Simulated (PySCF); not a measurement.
Gas-phase reaction: 2 Sn(OH)2 + 2 O3 = Sn2O2 + 4 HO2

Computed with PySCF (xtb for GFN2) and rigid-rotor harmonic-oscillator thermochemistry at 1 bar. † marks an energy on the PBE0/def2-TZVP geometry and frequencies; other levels use their own. MP2 freezes the core. Open shells (unrestricted): HO2 (multiplicity 2); the rest are closed-shell singlets. GFN2 has no spin-polarisation term. Sn: scalar-relativistic def2 core potential, no spin-orbit coupling. Sn(OH)2, Sn2O2: computed as isolated molecules; such fragments, hydroxides, amides, oligomers or adducts are transient or little studied in the gas. MP2 isn't extrapolated to the basis-set limit. Strong static correlation: O3.

PBE0/def2-QZVP† gives ΔH°(298 K) = 171 kJ.

Question: What do MP2/def2-TZVPP†, HF/def2-TZVP†, GFN2-xTB give?

Answer: MP2/def2-TZVPP†: 423 kJ; HF/def2-TZVP†: -282 kJ; GFN2-xTB: 609 kJ. For scale, ΔH°(298 K) is 171 kJ at this level, 173 kJ at ωB97M-V/def2-TZVP†, and runs from -282 to 609 kJ over the 18 levels computed.
